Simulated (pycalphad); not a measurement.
All values are pycalphad results on the COST 507 light-alloy database (1999) (1 atm), not direct measurements. These are 1990s assessments: newer ones move some temperatures and phases. The system is extrapolated from its subsystems; higher-order compounds may be missing.

Molar enthalpy of Al-2.991Cr-1.655Cu (wt.%) in equilibrium (SER reference):

| T (°C) | H (kJ/mol) | phases |
|---|---|---|
| 1577 | 57.33 | liquid |
| 1502 | 54.94 | liquid |
| 1427 | 52.55 | liquid |
| 1352 | 50.16 | liquid |
| 1277 | 47.77 | liquid |
| 1202 | 45.38 | liquid |
| 1127 | 43.00 | liquid |
| 1052 | 40.62 | liquid |
| 977 | 38.24 | liquid |
| 902 | 35.86 | liquid |
| 852 | 34.27 | liquid |
| 827 | 33.48 | liquid |
| 752 | 29.75 | liquid + AL13CR2 |
| 677 | 26.71 | liquid + AL13CR2 |
| 602 | 14.78 | fcc + AL13CR2 |
| 577 | 13.96 | fcc + AL13CR2 |
| 527 | 12.37 | fcc + AL13CR2 |
| 452 | 10.08 | fcc + AL13CR2 |
| 377 | 7.79 | fcc + AL13CR2 + ALCU_THETA |
| 302 | 5.58 | fcc + AL13CR2 + ALCU_THETA |
| 227 | 3.49 | fcc + AL13CR2 + ALCU_THETA |

Cooling from 827 °C to 602 °C, across the freezing range, releases 18.7 kJ/mol, or 677 J/g. The slope is 32 J/(mol K) in the liquid and 33 J/(mol K) just below the solidus, where it includes any heat of precipitation. Liquidus 814 °C, solidus 613 °C. Changes were sought between steps of 25 K, so a narrower field can be missed.

Database names, with the compositions (at.%) that they take in these runs: AL13CR2: Al 87 Cr 13; ALCU_THETA: Al 67 Cu 33.
